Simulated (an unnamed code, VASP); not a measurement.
**SnTe2 in two plane-wave programs**

Wanted: the spread between two codes on one cell, functional and k mesh. The cell is taken from a series of runs on this material, whose earlier steps may have relaxed, scaled, displaced or heated it; both programs get it as it stands.

Calculated with the unnamed code; plane waves, with VASP 6.6.1 beside it; PBEsol.

## Step 1: Set-up

The cell holds 9 atoms: 3 Sn and 6 Te. Its edges and angles: a = 6.437 Å, b = 6.437 Å, c = 32.577 Å, α = 90.0°, β = 90.0°, γ = 60.0°. It derives from SnTe2. Vacuum lies along c.

Structure file:

```cif
data_structure
_symmetry_space_group_name_H-M 'P 1'
_symmetry_Int_Tables_number 1
_cell_length_a 6.4367
_cell_length_b 6.4367
_cell_length_c 32.5772
_cell_angle_alpha 90.000
_cell_angle_beta 90.000
_cell_angle_gamma 60.000
_cell_volume 1168.88
loop_
_atom_site_label
_atom_site_type_symbol
_atom_site_fract_x
_atom_site_fract_y
_atom_site_fract_z
_atom_site_occupancy
Sn1 Sn 0.33333 0.00000 0.69304 1
Sn2 Sn 0.00000 0.66667 0.70685 1
Sn3 Sn 0.66667 0.33333 0.67922 1
Te4 Te 0.27548 0.69559 0.62771 1
Te5 Te 0.02893 0.36226 0.62771 1
Te6 Te 0.69559 0.94215 0.62771 1
Te7 Te 0.39119 0.63774 0.75837 1
Te8 Te 0.97107 0.30441 0.75837 1
Te9 Te 0.63774 0.05785 0.75836 1
```

## Step 2: VASP: single point, PBEsol, pair 1

A single point takes one fixed geometry, so differences don't come from the geometry; what else differs is listed under the comparison.

Lines of VASP's logs that name or quote its potential files are left out.

INCAR

```
SYSTEM = SnTe2
PREC = Accurate
ENCUT = 400
EDIFF = 1E-06
NELM = 120
ISMEAR = 1
SIGMA = 0.15
LREAL = .FALSE.
ALGO = Normal
GGA = PS
NBANDS = 48
LORBIT = 11
LWAVE = .FALSE.
LCHARG = .FALSE.
ISIF = 2
LDIPOL = .TRUE.
IDIPOL = 3
DIPOL = 0.5 0.5 0.693
LVHAR = .TRUE.
LASPH = .TRUE.
GGA_COMPAT = .FALSE.
NELMDL = -8
KPAR = 2
```

POSCAR

```
SnTe2
1.0
   -5.5743336796     -3.2183430504      0.0000000000
   -5.5743336796      3.2183430504      0.0000000000
    0.0000000000      0.0000000000    -32.5772407938
Sn Te
3 6
Direct
    0.3333333333      0.0000000000      0.6930372322
    0.0000000000      0.6666666667      0.7068505567
    0.6666666667      0.3333333333      0.6792239077
    0.2754802642      0.6955932012      0.6277094217
    0.0289254852      0.3622603613      0.6277095657
    0.6955921519      0.9421474868      0.6277092777
    0.3911864025      0.6377401321      0.7583650427
    0.9710745148      0.3044063054      0.7583651867
    0.6377411814      0.0578525132      0.7583648987
```

KPOINTS

```
Automatic mesh
0
Gamma
6 6 1
0 0 0
```

PAW data sets: Sn_d and Te (PBE family, release 64).

Run with:

```
$ mpirun -np 2 vasp_std
```

Numbers of over 12 decimals in the logs are rounded to 6 here.

Output:

```text
[banner, memory and clock lines left out]
running    2 mpi-ranks, on    1 nodes
 distrk:  each k-point on    1 cores,    2 groups
 distr:  one band on    1 cores,    1 groups

 POSCAR found type information on POSCAR SnTe
 POSCAR found :  2 types and       9 ions
|                                                                             |
|               ----> ADVICE to this user running VASP <----                  |
|                                                                             |
|     You enforced a specific xc type in the INCAR file but a different       |
|     [... a line on the potential file left out ...]
|     I HOPE YOU KNOW WHAT YOU ARE DOING!                                     |
|                                                                             |

 LDA part: xc-table for (Slater+PW92), standard interpolation
 POSCAR, INCAR and KPOINTS ok, starting setup
 FFT: planning ... GRIDC
 FFT: planning ... GRID_SOFT
 FFT: planning ... GRID
 WAVECAR not read
 entering main loop
       N       E                     dE             d eps       ncg     rms          rms(c)
DAV:   1     0.546192011649E+03    0.54619E+03   -0.26693E+04   816   0.100E+03
DAV:   2     0.278924213095E+02   -0.51830E+03   -0.51013E+03   888   0.241E+02
DAV:   3    -0.305701623128E+02   -0.58463E+02   -0.57935E+02   864   0.982E+01
DAV:   4    -0.330133047255E+02   -0.24431E+01   -0.24352E+01   928   0.234E+01
DAV:   5    -0.330747162296E+02   -0.61412E-01   -0.61394E-01   936   0.352E+00
DAV:   6    -0.330778505610E+02   -0.31343E-02   -0.31342E-02  1016   0.641E-01
DAV:   7    -0.330779429313E+02   -0.92370E-04   -0.92369E-04  1024   0.101E-01
DAV:   8    -0.330779463708E+02   -0.34395E-05   -0.34395E-05   960   0.172E-02    0.138E+01
DAV:   9    -0.329291428655E+02    0.14880E+00   -0.17962E-01   840   0.282E+00    0.797E+00
DAV:  10    -0.328758191106E+02    0.53324E-01   -0.23911E-01   768   0.242E+00    0.455E-01
DAV:  11    -0.328749872604E+02    0.83185E-03   -0.33172E-02   768   0.119E+00    0.358E-01
DAV:  12    -0.328749276411E+02    0.59619E-04   -0.14353E-03   920   0.223E-01    0.246E-01
DAV:  13    -0.328745515221E+02    0.37612E-03   -0.33491E-04   832   0.976E-02    0.621E-02
DAV:  14    -0.328743991486E+02    0.15237E-03   -0.38644E-04   800   0.908E-02    0.756E-02
[...]
DAV:  19    -0.328751134937E+02   -0.70376E-04   -0.15637E-06   592   0.504E-03    0.198E-03
DAV:  20    -0.328751963143E+02   -0.82821E-04   -0.23699E-06   592   0.341E-03    0.857E-04
DAV:  21    -0.328752188099E+02   -0.22496E-04   -0.36373E-07   528   0.164E-03    0.575E-04
DAV:  22    -0.328752301828E+02   -0.11373E-04   -0.15195E-07   488   0.128E-03    0.243E-04
DAV:  23    -0.328752343885E+02   -0.42056E-05   -0.60707E-08   480   0.106E-03    0.166E-04
DAV:  24    -0.328752363157E+02   -0.19272E-05   -0.22035E-08   464   0.570E-04    0.104E-04
DAV:  25    -0.328752378841E+02   -0.15684E-05   -0.24350E-08   472   0.541E-04    0.488E-05
DAV:  26    -0.328752385198E+02   -0.63571E-06   -0.11698E-08   464   0.422E-04
   1 F= -.32875239E+02 E0= -.32877772E+02  d E =0.760091E-02
```

Hardware: 2 MPI ranks of Intel Xeon Platinum 8259CL at 2.50GHz (Skylake/Cascade Lake), shared host.

Parts of OUTCAR (step 2):

```text
ion  position               nearest neighbor table
   1  0.333  0.000  0.693-   8 3.04   6 3.04   5 3.04   9 3.04   7 3.04   4 3.04   3 3.74   2 3.74
                             2 3.74   2 3.74   3 3.74   3 3.74
   2  0.000  0.667  0.707-   9 2.95   7 2.95   8 2.95   5 3.19   4 3.19   6 3.19   1 3.74   1 3.74
                             1 3.74
   3  0.667  0.333  0.679-   5 2.95   4 2.95   6 2.95   9 3.19   7 3.19   8 3.19   1 3.74   1 3.74
                             1 3.74
   4  0.275  0.696  0.628-   3 2.95   1 3.04   2 3.19   5 3.24   6 3.24
   5  0.029  0.362  0.628-   3 2.95   1 3.04   2 3.19   6 3.24   4 3.24
   6  0.696  0.942  0.628-   3 2.95   1 3.04   2 3.19   5 3.24   4 3.24
   7  0.391  0.638  0.758-   2 2.95   1 3.04   3 3.19   9 3.24   8 3.24
   8  0.971  0.304  0.758-   2 2.95   1 3.04   3 3.19   9 3.24   7 3.24
   9  0.638  0.058  0.758-   2 2.95   1 3.04   3 3.19   8 3.24   7 3.24

  LATTYP: Found a hexagonal cell.
 ALAT       =     6.4366861009
 C/A-ratio  =     5.0611821492

 Subroutine GETGRP returns: Found  6 space group operations
 (whereof  1 operations were pure point group operations)

The static configuration has the point symmetry C_1 .
 The point group associated with its full space group is D_3 .

 Found      7 irreducible k-points:

   k-points           NKPTS =      7   k-points in BZ     NKDIM =      7   number of bands    NBANDS=     48

   dimension x,y,z NGX =    42 NGY =   42 NGZ =  216
   dimension x,y,z NGXF=    84 NGYF=   84 NGZF=  432

   ENCUT  =  400.0 eV  29.40 Ry    5.42 a.u.  10.50 10.50 53.13*2*pi/ulx,y,z

   NELECT =      78.0000    total number of electrons

 k-points in reciprocal lattice and weights: Automatic mesh
   0.00000000  0.00000000  0.00000000       0.028
   0.16666667  0.00000000  0.00000000       0.167
   0.33333333 -0.00000000  0.00000000       0.167
   0.50000000  0.00000000  0.00000000       0.083
   0.33333333  0.16666667  0.00000000       0.167
   0.50000000  0.16666667  0.00000000       0.333
  -0.33333333  0.33333333  0.00000000       0.056

 dipolmoment           0.000000      0.000000     -0.000003 electrons x Angstroem

 average (electrostatic) potential at core
       1-108.8799       2-108.8349       3-108.8349       4 -96.3946       5 -96.3946
       6 -96.3946       7 -96.3946       8 -96.3946       9 -96.3946

 E-fermi :  -2.1548

 k-point     1 :       0.0000    0.0000    0.0000
  band No.  band energies     occupation
    ...
     33      -4.8311      2.00000
     34      -3.0138      2.00000
     35      -3.0138      2.00000
     36      -2.8957      2.00000
     37      -2.8830      2.00000
     38      -1.8796     -0.02629
     39      -1.4491     -0.00000
     40      -1.4491     -0.00000
     41      -1.1801     -0.00000
     42      -1.1801     -0.00000
    ...

 k-point     2 :       0.1667    0.0000    0.0000
  band No.  band energies     occupation
    ...
     34      -3.3887      2.00000
     35      -3.1855      2.00000
     36      -2.7770      2.00000
     37      -2.6380      2.00005
     38      -2.5732      2.00058
     39      -1.6111     -0.00000
     40      -1.5152     -0.00000
     41      -1.2361     -0.00000
     42      -1.1615     -0.00000
     43      -0.8547     -0.00000
    ...

 k-point     3 :       0.3333   -0.0000    0.0000
  band No.  band energies     occupation
    ...
     35      -3.4321      2.00000
     36      -3.1672      2.00000
     37      -3.0357      2.00000
     38      -2.8548      2.00000
     39      -2.3343      2.07067
     40      -1.9342     -0.05793
     41      -1.6508     -0.00002
     42      -1.1554     -0.00000
     43      -0.1324     -0.00000
     44       0.0964     -0.00000
    ...

  Total        2.1760109      2.1760109     -0.6118130      0.0000000      0.0000000      0.0000000
  in kB        2.9826483      2.9826483     -0.8386094      0.0000000      0.0000000      0.0000000
  external PRESSURE =       1.7088958 kB  Pullay stress =       0.0000000 kB

  energy-cutoff  :      400.00
  volume of cell :     1168.88
      direct lattice vectors                 reciprocal lattice vectors
    -5.574333680 -3.218343050  0.000000000    -0.089696819 -0.155359448  0.000000000
    -5.574333680  3.218343050  0.000000000    -0.089696819  0.155359448  0.000000000
     0.000000000  0.000000000-32.577240794     0.000000000  0.000000000 -0.030696277

 POSITION                                       TOTAL-FORCE (eV/Angst)
 -----------------------------------------------------------------------------------
     -1.85811     -1.07278    -22.57724         0.000000     -0.000000     -0.000000
     -3.71622      2.14556    -23.02724         0.000000     -0.000000     -0.048285
     -5.57433     -1.07278    -22.12724         0.000000     -0.000000      0.048285
     -5.41309      1.35207    -20.44904        -0.237795     -0.064283     -0.045871
     -2.18060      1.07279    -20.44905         0.174569     -0.173795     -0.045871
     -9.12931      0.79350    -20.44904         0.063226      0.238078     -0.045871
     -5.73558      0.79349    -24.70544        -0.063226      0.238078      0.045871
     -7.10996     -2.14557    -24.70545        -0.174569     -0.173795      0.045871
     -3.87747     -1.86628    -24.70544         0.237795     -0.064283      0.045871
 -----------------------------------------------------------------------------------
    total drift:                                0.000327     -0.000192      0.000254

  FREE ENERGIE OF THE ION-ELECTRON SYSTEM (eV)
  ---------------------------------------------------
  free  energy   TOTEN  =       -32.8752385198 eV

  energy  without entropy=      -32.8828394313  energy(sigma->0) =      -32.87777216

 vacuum level on the upper side and lower side of the slab         2.672         2.672

 total charge
# of ion       s       p       d       tot
------------------------------------------
    1        1.280   0.882  10.015  12.177
    2        1.285   0.885  10.007  12.177
    3        1.285   0.885  10.007  12.177
    4        1.415   1.859   0.036   3.310
    5        1.415   1.859   0.036   3.310
    6        1.415   1.859   0.036   3.310
    7        1.415   1.859   0.036   3.310
    8        1.415   1.859   0.036   3.310
    9        1.415   1.859   0.036   3.310
--------------------------------------------------
tot         12.340  13.804  30.247  56.391

[... 3 further parts left out ...]
```

The run ends at a pressure of 0.17 GPa, with forces up to 0.25 eV/Å.

## Step 3: unnamed code: single point, PBEsol, pair 1

The unnamed code runs on its default PAW (the set named soft_2) files.

The same cell, functional, mesh and smearing now go to the unnamed code, which takes its cutoff from its data sets.

input.yaml

```yaml
crystal:
  lattice:
    - [-5.5743336796, -3.2183430504, 0.0]
    - [-5.5743336796, 3.2183430504, 0.0]
    - [0.0, 0.0, -32.5772407938]
  atoms:
    - { symbol: Sn, position: [0.3333333333, 1.0, 0.6930372322] }
    - { symbol: Sn, position: [0.0, 0.6666666667, 0.7068505567] }
    - { symbol: Sn, position: [0.6666666667, 0.3333333333, 0.6792239077] }
    - { symbol: Te, position: [0.2754802642, 0.6955932012, 0.6277094217] }
    - { symbol: Te, position: [0.0289254852, 0.3622603613, 0.6277095657] }
    - { symbol: Te, position: [0.6955921519, -0.0578525132, 0.6277092777] }
    - { symbol: Te, position: [0.3911864025, 0.6377401321, 0.7583650427] }
    - { symbol: Te, position: [-0.0289254852, 0.3044063054, 0.7583651867] }
    - { symbol: Te, position: [0.6377411814, 0.0578525132, 0.7583648987] }
  periodic: [true, true, false]
kpoints:
  mp_grid: { grid: [6, 6, 1] }
hamiltonian:
  xc: pbesol
scf:
  occupations: { method: methfessel_paxton, width: 0.15 }
output:
  forces: true
  stress: true
  eigenvalues: true
```

Run with:

```
$ dft run input.yaml --threads 8 --pin off --max-ram 14336MiB --backend cpu --events-out ev --progress --plain --runs-dir out
```

Output:

```text
Warning: the atoms were moved onto the symmetric positions of the space group found under crystal.symmetry.tolerance 1.0e-5 (fractional; no operation is sought that the atoms, as they stand in a round, miss by more than twice it, and no atom is moved by as much as it), and the run uses the moved positions. Before a round's move an operation carried an atom to 1.37e-5 Å from where it should land, the largest such dist [...]
Engine: dft, aarch64-unknown-linux-gnu
Pseudopotentials: kind: paw
Pseudopotential: Sn, paw, valence charge 14, recommended cutoff 420 eV (normal), Sn.paw
Pseudopotential: Te, paw, valence charge 16, recommended cutoff 420 eV (normal), Te.paw
Functional definition: PBEsol
  exchange = pbesol_x
  correlation = pbesol_c
Crystal: 9 atoms, lattice volume = 1168.879 Å³
Basis set: ecut = 420 eV, 22897 PW (Γ), exchange–correlation on 90×90×450 points (8 copies of the dense FFT grid, shifted against one another)
Bands: 83, of which v1, the nominal top of the filled ones, is band 69 counted from 1 (68 counted from 0)
Symmetry: 6 space group operations
Space group: P321 (ITA 150), of the structure as read, at distance tolerance 1.1e-4 Å
k-points: 7 of 36 (time reversal used)
Non-local potential: Sn, projectors of the file, l = 0: 2, l = 1: 2, l = 2: 2, l = 3: 2
Non-local potential: Te, projectors of the file, l = 0: 2, l = 1: 2, l = 2: 2, l = 3: 2
PAW form: soft (Blöchl's): semilocal exchange-correlation on the pseudo side does not see the compensation charge
PAW frozen core: Sn, regenerated for the run's functional, and the local potential with it (the file was generated under x = pbe(κ = 0.804, μ = 0.219515), c = pbe(β = 0.066725))
PAW frozen core: Te, regenerated for the run's functional, and the local potential with it (the file was generated under x = pbe(κ = 0.804, μ = 0.219515), c = pbe(β = 0.066725))
PAW one-centre angular grid: Sn, 590 points (default); XC on 64 Gauss nodes
PAW one-centre angular grid: Te, 590 points (default); XC on 64 Gauss nodes
Initial density: superposition of atomic densities (neutral atoms: chi_scale 0, normalization atom), corrected by the library's trained network
Initial wavefunctions: pseudopotential atomic-orbital guess
Functional: x = pbesol(κ = 0.804, μ = 0.123457), c = pbesol(β = 0.046)
SCF iter   1: F=—  HF=-59257.381814 eV  |F-HF|=—  |Δ(HF+E_count)|=         —  Δρ=1.59e-3  dr2=4.27e-2  ethr=1.77e-3  ⟨swp⟩=16.0  Hψ=3659  notcnv=0
preconditioner: auto → LDOS  [insulator: Δε(μ)=0.162 eV  Ē_g=8.026 eV  σ=0.150 eV  W_gap=0.64  n_scr=120 (ndim 8)  ℏωp=7.5 eV  f_vac=0.740  D(μ)=3.60/eV (n_scr^D=6)  ε∞_Penn≈1.9  β→1.0]
SCF iter   2: F=—  HF=-59257.378148 eV  |F-HF|=—  |Δ(HF+E_count)|=   3.67e-3  S|Δr|=    0.00e0  Δρ=9.08e-4  dr2=1.32e-2  ethr=3.10e-5  ⟨swp⟩=3.3  Hψ=1374  notcnv=0  defer=19
SCF iter   3: F=—  HF=-59257.373261 eV  |F-HF|=—  |Δ(HF+E_count)|=   4.89e-3  S|Δr|=    0.00e0  Δρ=2.84e-4  dr2=1.45e-3  ethr=9.59e-6  ⟨swp⟩=3.0  Hψ=1177  notcnv=0  defer=19
SCF iter   4: F=—  HF=-59257.372877 eV  |F-HF|=—  |Δ(HF+E_count)|=   3.84e-4  S|Δr|=    0.00e0  Δρ=6.00e-5  dr2=4.16e-5  ethr=1.05e-6  ⟨swp⟩=3.0  Hψ=1249  notcnv=0  defer=19
SCF iter   5: F=—  HF=-59257.372751 eV  |F-HF|=—  |Δ(HF+E_count)|=   1.25e-4  S|Δr|=    0.00e0  Δρ=1.54e-5  dr2=4.34e-6  ethr=3.01e-8  ⟨swp⟩=3.1  Hψ=1242  notcnv=0  defer=17
SCF iter   6: F=—  HF=-59257.372753 eV  |F-HF|=—  |Δ(HF+E_count)|=   1.80e-6  S|Δr|=    0.00e0  Δρ=4.41e-6  dr2=4.59e-7  ethr=3.14e-9  ⟨swp⟩=4.0  Hψ=1466  notcnv=0  defer=17
SCF iter   7: F=-59257.372754 eV  HF=-59257.372754 eV  |F-HF|=8.40e-8  |Δ(HF+E_count)|=   4.37e-7  S|Δr|=    0.00e0  Δρ=1.54e-6  dr2=2.79e-8  ethr=7.25e-11  ⟨swp⟩=20.7  Hψ=3520  notcnv=0
SCF 1 converged in 7 iterations: F = -59257.372754 eV  dr2 = 2.79e-8
  greatest PAW one-centre occupation: 0.998 electrons in one spin orbital (limit 2), on the Te atom at site 3 (counted from 0), in its partial waves of l = 2
SCF converged after 7 iterations
Stability not checked: this state was not tested for a lower state beside it, because cold or Methfessel-Paxton smearing, or corrected tetrahedra, fill the levels in a way that the test cannot read (fill_not_monotonic; see scf.lower_state_search)
Free energy (F): -59257.372754 eV
Harris-Foulkes:  -59257.372754 eV  (|F-HF|=8.40e-8)
Internal energy: -59257.380235 eV  (E = F + TS)
E sigma→0 (E₀):  -59257.374624 eV
Entropy (-TS):   0.007481 eV (0.831 meV/atom)
Fermi energy:    -4.828246 eV
--- Per-component energies (eV) ---
  E_band       = -3752.177371
  E_kinetic    = 1646.599381
  E_local      = -298315.504306  (includes V_loc(G=0)·N_el)
  E_nonlocal   = -1939.440232
  E_hartree    = 149555.456899
  E_xc         = -1879.193554
  E_vxc        = -916.612930  (∫ρ·V_xc dr)
  E_paw        = -39699.040311  (= ΣΔE_a)
  E_vpaw       = -3338.121850  (= ΣTr[D̂ρ^β])
  E_aug_tail   = -0.001131  (compensation charges beyond the density's cutoff)
  E_ewald      = 131370.639609
  E_core_change = 3.103410  (= ΣΔE_core)
  E_smearing   = 0.007481  (= −TS)
  E_closure    = -0.000000  (closes the sum)
  Σ components = -59257.372754   (vs F -59257.372754, Δ=0.00e0)
--- Forces (eV/Å), atoms counted from 1 ---
  atom   1  Sn    -0.00000000     0.00000000    -0.00000000
  atom   2  Sn     0.00000000     0.00000000    -0.04904846
  atom   3  Sn    -0.00000000     0.00000000     0.04904846
  atom   4  Te    -0.23869225    -0.06610580    -0.05733158
  atom   5  Te     0.17659543    -0.17366065    -0.05733158
  atom   6  Te     0.06209683     0.23976645    -0.05733158
  atom   7  Te    -0.06209683     0.23976645     0.05733158
  atom   8  Te    -0.17659543    -0.17366065     0.05733158
  atom   9  Te     0.23869225    -0.06610580     0.05733158
  max |Σ_I F_I| component: 2.36e-16 eV/Å
--- 2D stress c σ (N/m, compression-positive) ---
        0.963009       0.000000       0.000000
       -0.000000       0.963009       0.000000
        0.000000       0.000000       0.000000
  P = ½ c Tr σ = 0.9630 N/m
--- Band table (eV; the first three rows and the last of 7) ---
  k-point 0: bands = [... 65 lower, -5.5680, -5.5557, -4.5507, -4.1198, -4.1198, -3.8538, -3.8538, -3.3524, ... 10 higher]
  k-point 1: bands = [... 65 lower, -5.4511, -5.3119, -5.2430, -4.2848, -4.1878, -3.9089, -3.8351, -3.5271, ... 10 higher]
  k-point 2: bands = [... 65 lower, -5.8401, -5.7081, -5.5264, -5.0048, -4.6091, -4.3240, -3.8310, -2.8044, ... 10 higher]
  k-point 6: bands = [... 65 lower, -5.6639, -5.4436, -5.2977, -5.2977, -4.6152, -4.6152, -4.5445, -2.8973, ... 10 higher]
  ° read free of the cell's end (the report's vacuum.weakly_bound_levels)
```

The job ended after 8.1 s (8 threads of Arm Neoverse V2, shared host).

Reading the cycles: dr2 is the Hartree energy of the density residual (eV), the measure of convergence; HF is the Harris–Foulkes estimate of the energy, which meets the free energy F at convergence.

## Step 4: Side by side

Known differences besides the potentials themselves: the unnamed code cuts the interaction across the vacuum, VASP repeats the sheet with a dipole correction (LDIPOL); the data sets hold 138 valence electrons in the unnamed code (on its default PAW (the set named soft_2) files) and 78 in VASP; the cutoff is 420 eV in the unnamed code and 400 eV in VASP; the unnamed code makes its cores anew for this functional, VASP keeps those of its PBE data sets. Total energies have different zeros and are not compared.

Forces (eV/Å; atoms numbered as in POSCAR):

```csv
atom,"unnamed code x, y, z","VASP x, y, z"
Sn1,"0.000, 0.000, 0.000","0.000, 0.000, 0.000"
Sn2,"0.000, 0.000, -0.049","0.000, 0.000, -0.048"
Sn3,"0.000, 0.000, 0.049","0.000, 0.000, 0.048"
Te4,"-0.239, -0.066, -0.057","-0.238, -0.064, -0.046"
Te5,"0.177, -0.174, -0.057","0.175, -0.174, -0.046"
Te6,"0.062, 0.240, -0.057","0.063, 0.238, -0.046"
Te7,"-0.062, 0.240, 0.057","-0.063, 0.238, 0.046"
Te8,"-0.177, -0.174, 0.057","-0.175, -0.174, 0.046"
Te9,"0.239, -0.066, 0.057","0.238, -0.064, 0.046"
```

The forces differ by 5.5 meV/Å r.m.s., which is 4.6 % of the r.m.s. force of 0.119 eV/Å (both taken over all components). Where the cell holds vacuum, a pressure given here is an average over it and none of the material.

[end of part 1 of 2]

[Lines on the potential files, build, host, timing and source positions are cut from VASP's logs without a mark.]

[Logs are printed without paths, hosts, clocks, repeated set-up lines and the standing remarks that a program may print on its own settings, such as how far it seeks lower states.]

[Hosts, paths, dates, database ids (printed as entryN), source tags and the programs' standing remarks are cut or masked in the printed files.]

[VASP runs that did not converge can be left out without a line of their own.]
